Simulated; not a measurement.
Dissociation curve of NH, triplet.

Calculation: FIC MRCISD+Q on CASSCF(6,5)/cc-pVTZ, frozen core.

### Question
Relative to R = 1.04 Å, what are the energies at R = 1.15, 1.41, 2.25, 2.54 Å?

### Answer
4.1 kcal/mol at 1.15 Å, 27.9 kcal/mol at 1.41 Å, 74.3 kcal/mol at 2.25 Å, 77.0 kcal/mol at 2.54 Å.
